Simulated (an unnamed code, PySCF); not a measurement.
Potential energy curve for SMILES CF (CH3F). The C1–H5 bond (C1 also carries F, H, H; H5 carries nothing else) is pulled apart rigidly from the PBE0/def2-TZVP optimised geometry.

UKS-PBE = unrestricted PBE/cc-pVDZ (PySCF); MRCISD+Q = FIC MRCISD+Q on CASSCF(2,2)/cc-pVDZ, frozen core in the unnamed code.

Energies relative to the lowest point of each curve near equilibrium, in kJ/mol:

| R / Å | UKS-PBE |
|---|---|
| 0.92 | 81.8 |
| 1.09 | 0.4 |
| 1.13 | 0.0 |
| 1.16 | 2.6 |
| 1.18 | 5.5 |
| 1.48 | 104.3 |
| 1.65 | 173.3 |
| 1.79 | 227.2 |
| 1.93 | 276.6 |
| 2.20 | 357.5 |
| 3.00 | 436.4 |
| 3.85 | 444.2 |

### Question
Predict the corresponding MRCISD+Q column.

### Answer
0.92: 80.4; 1.09: 0.0; 1.13: 0.5; 1.16: 3.8; 1.18: 7.3; 1.48: 115.7; 1.65: 188.5; 1.79: 243.3; 1.93: 290.8; 2.20: 360.1; 3.00: 438.7; 3.85: 449.1 (kJ/mol).

The unrestricted determinant behind UKS-PBE is spin-contaminated at 2.20 to 3.85 Å (<S²> up to 1.0, against 0.00 for a pure singlet).
